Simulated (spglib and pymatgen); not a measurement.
```
CELL_PARAMETERS angstrom
      6.50047     0.00000     0.00000
      0.00000     5.36138     0.00000
     -1.15691     0.00000    11.43285
ATOMIC_POSITIONS crystal
  Ba 0.09790 0.25000 0.20590
  Ba 0.90210 0.75000 0.79410
  Ba 0.33830 0.25000 0.57440
  Ba 0.66170 0.75000 0.42560
  Y  0.34300 0.25000 0.91200
  Y  0.65700 0.75000 0.08800
  B  0.37120 0.75000 0.72490
  B  0.62880 0.25000 0.27510
  B  0.78610 0.25000 0.92730
  B  0.21390 0.75000 0.07270
  Cl 0.84800 0.25000 0.58550
  Cl 0.15200 0.75000 0.41450
  O  0.28600 0.97170 0.76160
  O  0.71400 0.02830 0.23840
  O  0.71400 0.47170 0.23840
  O  0.28600 0.52830 0.76160
  O  0.67200 0.03070 0.93420
  O  0.32800 0.96930 0.06580
  O  0.32800 0.53070 0.06580
  O  0.67200 0.46930 0.93420
  O  0.98900 0.25000 0.90700
  O  0.01100 0.75000 0.09300
  O  0.52040 0.75000 0.64680
  O  0.47960 0.25000 0.35320
```

### Question
Convert this structure to an XYZ file.

### Answer

```xyz
24
Lattice="6.5005 0.0000 0.0000 0.0000 5.3614 0.0000 -1.1569 0.0000 11.4329" Properties=species:S:1:pos:R:3 pbc="T T T"
Ba     0.3982     1.3403     2.3540
Ba     4.9454     4.0210     9.0788
Ba     1.5346     1.3403     6.5670
Ba     3.8090     4.0210     4.8658
Y      1.1746     1.3403    10.4268
Y      4.1690     4.0210     1.0061
B      1.5743     4.0210     8.2877
B      3.7692     1.3403     3.1452
B      4.0372     1.3403    10.6017
B      1.3063     4.0210     0.8312
Cl     4.8350     1.3403     6.6939
Cl     0.5085     4.0210     4.7389
O      0.9780     5.2097     8.7073
O      4.3655     0.1517     2.7256
O      4.3655     2.5290     2.7256
O      0.9780     2.8324     8.7073
O      3.2875     0.1646    10.6806
O      2.0560     5.1968     0.7523
O      2.0560     2.8453     0.7523
O      3.2875     2.5161    10.6806
O      5.3796     1.3403    10.3696
O     -0.0361     4.0210     1.0633
O      2.6346     4.0210     7.3948
O      2.7090     1.3403     4.0381
```

Structure: Materials Project mp-866310, relaxed with DFT. By spglib and pymatgen, symprec 0.01 Å.
